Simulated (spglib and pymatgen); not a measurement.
# DyAsSe in Pnma

Space group Pnma (No. 62); a = 17.4716 Å, b = 3.8910 Å, c = 3.9373 Å, α = 90.00°, β = 90.00°, γ = 90.00°

```
atom  site  symmetry       x       y       z
----  ----  --------  ------  ------  ------
Dy      4c       .m.  0.3602  0.2500  0.2685
As      4c       .m.  0.0021  0.7500  0.2910
Se      4c       .m.  0.1874  0.2500  0.2657
```

Problem. Do the factor-group analysis of the Γ-point phonons.

Solution. Point group mmm, 12 atoms in the primitive cell, 36 modes. Γ = 6Ag + 3B1g + 6B2g + 3B3g + 3Au + 6B1u + 3B2u + 6B3u. Acoustic: B1u + B2u + B3u. IR active: 5B1u + 2B2u + 5B3u. Raman active: 6Ag + 3B1g + 6B2g + 3B3g. Silent: 3Au. (Labels as in phonopy's character tables, standard setting.)

Coordinates from mp-1102952 of the Materials Project (computed, not measured). By spglib and pymatgen, symprec 0.01 Å.
